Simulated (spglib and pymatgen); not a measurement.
Space group Pm-3m (No. 221); a = b = c = 4.8595 Å, α = β = γ = 90.00°

| atom | site | symmetry | x | y | z |
|---|---|---|---|---|---|
| Yb | 1a | m-3m | 0.0000 | 0.0000 | 0.0000 |
| Tl | 3c | 4/mm.m | 0.0000 | 0.5000 | 0.5000 |

Q: Compute the powder pattern for Cu Kα radiation (λ = 1.54184 Å).

A: Simulated powder pattern, Cu Kα, λ = 1.54184 Å (kinematic, ideal powder, no thermal factors, no anomalous dispersion; the 30 strongest lines at most, above 1 %, up to 2θ = 90°):

```
2θ (°)  I/Imax (%)    hkl
------  ----------  -----
31.90          100  (111)
37.00           51  (200)
53.32           36  (220)
63.49           43  (311)
66.67           13  (222)
78.78          6.0  (400)
87.50           19  (331)
```

Structure: Materials Project mp-570164, relaxed with DFT. By spglib and pymatgen, symprec 0.01 Å.
